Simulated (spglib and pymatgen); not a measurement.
Simulated powder pattern, Cu Kα1, λ = 1.54056 Å (kinematic, ideal powder, no thermal factors, no anomalous dispersion; the 14 strongest lines at most, above 1 %, up to 2θ = 90°):

| 2θ (°) | I/Imax (%) |
|---|---|
| 13.57 | 20 |
| 22.80 | 49 |
| 26.60 | 18 |
| 26.62 | 36 |
| 27.24 | 51 |
| 27.33 | 100 |
| 33.01 | 21 |
| 35.81 | 17 |
| 35.88 | 33 |
| 46.57 | 17 |
| 48.19 | 26 |
| 54.84 | 30 |
| 56.38 | 16 |
| 69.26 | 17 |

To which candidate does the pattern belong?
A. La6WO12, R-3, hexagonal axes (No. 148), a = b = 10.2974 Å, c = 9.9241 Å, α = β = 90.00°, γ = 120.00°
B. Cr2WO6, P4₂/mnm (No. 136), a = b = 4.5924 Å, c = 8.8581 Å, α = β = γ = 90.00°
C. Rb(WO3)3, Cccm (No. 66), a = 7.5227 Å, b = 13.0865 Å, c = 7.7945 Å, α = β = γ = 90.00°
D. Rb2WSe4, Pnma (No. 62), a = 10.1725 Å, b = 7.3379 Å, c = 12.9832 Å, α = β = γ = 90.00°

C, Rb(WO3)3, Cccm (No. 66), a = 7.5227 Å, b = 13.0865 Å, c = 7.7945 Å, α = β = γ = 90.00°

Other candidates: La6WO12, DFT-relaxed, Materials Project mp-755135; Cr2WO6, DFT-relaxed, Materials Project mp-19894; Rb2WSe4, DFT-relaxed, Materials Project mp-1192856.

Coordinates from mp-1179800 of the Materials Project (computed, not measured). Worked out with spglib and pymatgen to 0.01 Å.
